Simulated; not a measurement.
Input for the program: R-B3LYP/def2-TZVPPD on CH5N (SMILES CN) with ghost functions, monomers drawn apart or pushed together. Files ending in .json are basis or fitting sets from the Basis Set Exchange.

Input for the program:
```yaml
crystal:
  periodic: [false, false, false]
  atoms:
    - {symbol: C, position_ang: [0.16496157, 0.47357942, 5.17038177]}
    - {symbol: N, position_ang: [-0.87806334, -0.23666687, 4.43179484]}
    - {symbol: H, position_ang: [-0.03888163, 1.54504094, 5.13754463]}
    - {symbol: H, position_ang: [1.12398113, 0.30981461, 4.67683075]}
    - {symbol: H, position_ang: [0.26861459, 0.18005956, 6.22304730]}
    - {symbol: H, position_ang: [-1.78770723, -0.08571930, 4.85065693]}
    - {symbol: H, position_ang: [-0.70686327, -1.23474782, 4.43640144]}
basis:
  gaussian:
    orbitals: def2-TZVPPD.json
    ghost_atoms:
      - {symbol: P, position_ang: [0.46594551, 0.04365740, 0.27277868]}
      - {symbol: H, position_ang: [-0.91299656, -0.17786420, 0.04703870]}
      - {symbol: H, position_ang: [0.27891619, 1.35649639, 0.76593879]}
      - {symbol: H, position_ang: [0.70849760, 0.48006517, -1.06108161]}
hamiltonian:
  xc: {name: B3LYP}
scf: {lower_state_search: off}
```

Task: Give the final energy of this run.

Result: -95.9057 hartree.
